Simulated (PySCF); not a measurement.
Mo(NH)(F)2(Cl)2 (Cl2F2HMoN), SMILES [NH]=[Mo]([F])([F])([Cl])[Cl], multiplicity 1. Atoms are numbered in the order given.

```xyz
7

Mo     0.0000     0.0000     0.1256
N      0.0000     0.0000     1.8216
H      0.0000     0.0000     2.8478
F      1.8192     0.0000    -0.2998
F     -1.8192     0.0000    -0.2998
Cl     0.0000     2.2410    -0.4552
Cl     0.0000    -2.2410    -0.4552
```

The structure is a stationary point at PBE-D3(BJ)/def2-SVP. The multiplicity is an assumed one; no other spin state was optimised. The structure was generated by enumeration; whether it is a known compound was not checked. The def2 effective core potentials stand for the cores of Mo; spin–orbit coupling is left out.

Calculation: PBE/def2-TZVP (PySCF).

ESP charges are fitted to the potential on shells at 1.4 to 2.0 van der Waals radii. Atomic charges (e):

```json
[
 {"atom": "Mo1", "Löwdin": "0.23", "ESP fit": "0.98", "Mulliken": "1.41"},
 {"atom": "N2", "Löwdin": "-0.21", "ESP fit": "-0.61", "Mulliken": "-0.46"},
 {"atom": "H3", "Löwdin": "0.18", "ESP fit": "(withheld)", "Mulliken": "0.27"},
 {"atom": "F4", "Löwdin": "-0.20", "ESP fit": "(withheld)", "Mulliken": "-0.35"},
 {"atom": "F5", "Löwdin": "-0.20", "ESP fit": "(withheld)", "Mulliken": "-0.35"},
 {"atom": "Cl6", "Löwdin": "0.10", "ESP fit": "(withheld)", "Mulliken": "-0.26"},
 {"atom": "Cl7", "Löwdin": "0.10", "ESP fit": "(withheld)", "Mulliken": "-0.26"}
]
```

Problem. Some entries are withheld; supply them. (Estimate from the structure and the level; the computed values follow.)

Solution. 
- H3, ESP fit: 0.46
- F4, ESP fit: -0.27
- F5, ESP fit: -0.27
- Cl6, ESP fit: -0.14
- Cl7, ESP fit: -0.14
